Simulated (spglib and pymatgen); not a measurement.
```cif
data_K8S16W4
_chemical_formula_sum 'K8 W4 S16'
_space_group_name_H-M_alt 'Pnma'
_space_group_IT_number 62
_space_group_name_Hall '-P 2ac 2n'
_cell_length_a 9.35552
_cell_length_b 6.96600
_cell_length_c 12.35210
_cell_angle_alpha 90.000
_cell_angle_beta 90.000
_cell_angle_gamma 90.000
loop_
_atom_site_label
_atom_site_type_symbol
_atom_site_symmetry_multiplicity
_atom_site_Wyckoff_symbol
_atom_site_fract_x
_atom_site_fract_y
_atom_site_fract_z
_atom_site_occupancy
K1 K 4 c 0.46278 0.25000 0.33112 1
K2 K 4 c 0.14987 0.25000 0.60048 1
W1 W 4 c 0.24050 0.25000 0.92748 1
S1 S 8 d 0.16167 0.00342 0.35376 1
S2 S 4 c 0.00856 0.25000 0.89809 1
S3 S 4 c 0.28923 0.25000 0.10125 1
```

Problem. Do the factor-group analysis of the Γ-point phonons.

Solution. Point group mmm, 28 atoms in the primitive cell, 84 modes. Γ = 13Ag + 8B1g + 13B2g + 8B3g + 8Au + 13B1u + 8B2u + 13B3u. Acoustic: B1u + B2u + B3u. IR active: 12B1u + 7B2u + 12B3u. Raman active: 13Ag + 8B1g + 13B2g + 8B3g. Silent: 8Au. (Labels as in phonopy's character tables, standard setting.)

Problem. State what symmetry allows for the dielectric, piezoelectric and elastic tensors.

Solution. 
| Quantity | Value |
|---|---|
| Point group | mmm |
| Centre of inversion | yes |
| Chiral (Sohncke) group | no |
| Spontaneous polarisation | forbidden |
| Dielectric tensor | 3 independent; non-zero ε11, ε22, ε33 |
| Piezoelectric tensor | all zero |
| Elastic tensor | 9 independent; non-zero C11, C12, C13, C22, C23, C33, C44, C55, C66 |

(Cartesian frame: a along x, b in the xy plane; Voigt indices.)

The structure is the DFT-relaxed one (GGA, GGA+U or r2SCAN) of Materials Project entry mp-1211879. Worked out with spglib and pymatgen to 0.01 Å.
